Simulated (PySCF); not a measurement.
Gas-phase reaction: 3 CH₃GeH₃ ⇌ 3 GeH₄ + C₃H₆ (cyclic)

Computed with PySCF and rigid-rotor harmonic-oscillator thermochemistry at 1 bar. † marks an energy on the PBE0/def2-TZVP geometry and frequencies; other levels use their own. MP2 freezes the core. 6-31G* has spherical d functions here. All species are closed-shell singlets. Ge: all electrons, no relativistic terms. MP2 isn't extrapolated to the basis-set limit.

PBE0/def2-QZVP† gives ΔH°(298 K) = 181 kJ.

### Question
What do MP2/def2-TZVPP†, PBE/def2-TZVP†, HF/6-31G* give?

### Answer
MP2/def2-TZVPP†: 202 kJ; PBE/def2-TZVP†: 177 kJ; HF/6-31G*: 160 kJ. For scale, ΔH°(298 K) is 181 kJ at this level, 185 kJ at ωB97M-V/def2-TZVP†, and runs from 63 to 202 kJ over the 20 levels computed.
